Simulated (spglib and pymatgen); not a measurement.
```cif
data_Al16Tb4
_chemical_formula_sum 'Tb4 Al16'
_space_group_name_H-M_alt 'Imma'
_space_group_IT_number 74
_space_group_name_Hall '-I 2b 2'
_cell_length_a 4.41284
_cell_length_b 6.25836
_cell_length_c 13.64038
_cell_angle_alpha 90.000
_cell_angle_beta 90.000
_cell_angle_gamma 90.000
loop_
_space_group_symop_operation_xyz
  'x, y, z'
  '-x, -y, -z'
  '-x, -y+1/2, z'
  'x, y+1/2, -z'
  'x, -y, -z'
  '-x, y, z'
  '-x, y+1/2, -z'
  'x, -y+1/2, z'
  'x+1/2, y+1/2, z+1/2'
  '-x+1/2, -y+1/2, -z+1/2'
  '-x+1/2, -y, z+1/2'
  'x+1/2, y, -z+1/2'
  'x+1/2, -y+1/2, -z+1/2'
  '-x+1/2, y+1/2, z+1/2'
  '-x+1/2, y, -z+1/2'
  'x+1/2, -y, z+1/2'
loop_
_atom_site_label
_atom_site_type_symbol
_atom_site_symmetry_multiplicity
_atom_site_Wyckoff_symbol
_atom_site_fract_x
_atom_site_fract_y
_atom_site_fract_z
_atom_site_occupancy
Tb1 Tb 4 e 0.00000 0.75000 0.11276 1
Al1 Al 4 b 0.00000 0.00000 0.50000 1
Al2 Al 4 e 0.00000 0.25000 0.11340 1
Al3 Al 8 h 0.00000 0.03720 0.30174 1
```

Problem. Decompose the zone-centre vibrations into irreducible representations and say which are IR or Raman active.

Solution. Point group mmm, 10 atoms in the primitive cell, 30 modes. Γ = 4Ag + B1g + 3B2g + 4B3g + 2Au + 6B1u + 6B2u + 4B3u. Acoustic: B1u + B2u + B3u. IR active: 5B1u + 5B2u + 3B3u. Raman active: 4Ag + B1g + 3B2g + 4B3g. Silent: 2Au. (Labels as in phonopy's character tables, standard setting.)

Problem. Can this crystal be polar, piezoelectric or chiral, and how many independent tensor components has it?

Solution. 
| Quantity | Value |
|---|---|
| Point group | mmm |
| Centre of inversion | yes |
| Chiral (Sohncke) group | no |
| Spontaneous polarisation | forbidden |
| Dielectric tensor | 3 independent; non-zero ε11, ε22, ε33 |
| Piezoelectric tensor | all zero |
| Elastic tensor | 9 independent; non-zero C11, C12, C13, C22, C23, C33, C44, C55, C66 |

(Cartesian frame: a along x, b in the xy plane; Voigt indices.)

Coordinates from mp-1079618 of the Materials Project (computed, not measured). By spglib and pymatgen, symprec 0.01 Å.
